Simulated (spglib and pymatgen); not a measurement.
**Ba$_{2}$Mg$_{17}$ structure problem**

```cif
data_Ba6Mg51
_chemical_formula_sum 'Ba6 Mg51'
_space_group_name_H-M_alt 'R-3m :H'
_space_group_IT_number 166
_space_group_name_Hall '-R 3 2"'
_cell_length_a 10.61403
_cell_length_b 10.61403
_cell_length_c 15.47433
_cell_angle_alpha 90.000
_cell_angle_beta 90.000
_cell_angle_gamma 120.000
loop_
_atom_site_label
_atom_site_type_symbol
_atom_site_symmetry_multiplicity
_atom_site_Wyckoff_symbol
_atom_site_fract_x
_atom_site_fract_y
_atom_site_fract_z
_atom_site_occupancy
Ba1 Ba 6 c 0.00000 0.00000 0.33832 1
Mg1 Mg 18 h 0.50021 0.00042 0.15357 1
Mg2 Mg 6 c 0.00000 0.00000 0.09720 1
Mg3 Mg 9 d 0.50000 0.50000 0.50000 1
Mg4 Mg 18 f 0.00000 0.29259 0.00000 1
```

### Question
List the strongest reflections for Cu Kα radiation (λ = 1.54184 Å).

### Answer
Simulated powder pattern, Cu Kα, λ = 1.54184 Å (kinematic, ideal powder, no thermal factors, no anomalous dispersion; the 30 strongest lines at most, above 1 %, up to 2θ = 90°):

```csv
2θ (°),d (Å),I/Imax (%),hkl
11.20,7.903,17,(1 0 -1 1)
14.97,5.919,12,(0 1 -1 2)
16.71,5.307,37,(1 1 -2 0)
17.19,5.158,13,(0003)
20.15,4.406,14,(0 2 -2 1)
22.50,3.951,9.1,(2 0 -2 2)
24.06,3.699,77,(1 1 -2 3)
24.97,3.566,14,(1 0 -1 4)
26.29,3.390,14,(2 1 -3 1)
28.16,3.169,13,(1 2 -3 2)
29.15,3.064,49,(3 0 -3 0)
30.20,2.960,26,(0 2 -2 4)
33.78,2.654,59,(2 2 -4 0)
34.03,2.634,100,(3 0 -3 3)+(0 3 -3 3)
34.70,2.585,20,(2 1 -3 4)
34.78,2.579,26,(0006)
34.95,2.567,14,(2 0 -2 5)
46.00,1.973,15,(0 3 -3 6)+(3 0 -3 6)
48.71,1.869,29,(1 4 -5 3)+(4 1 -5 3)
48.83,1.865,10,(2 1 -3 7)
49.21,1.852,10,(3 2 -5 4)
49.27,1.849,22,(2 2 -4 6)
54.87,1.673,20,(3 3 -6 3)
56.24,1.636,9.0,(1 1 -2 9)
60.43,1.532,16,(6 0 -6 0)
61.88,1.499,19,(3 0 -3 9)+(0 3 -3 9)
66.00,1.415,11,(5 2 -7 3)+(2 5 -7 3)
71.05,1.327,8.7,(4 4 -8 0)
71.65,1.317,12,(6 0 -6 6)+(0 6 -6 6)
72.39,1.305,10,(1 4 -5 9)+(4 1 -5 9)
```

The structure is the DFT-relaxed one (GGA, GGA+U or r2SCAN) of Materials Project entry mp-1813. Worked out with spglib and pymatgen to 0.01 Å.
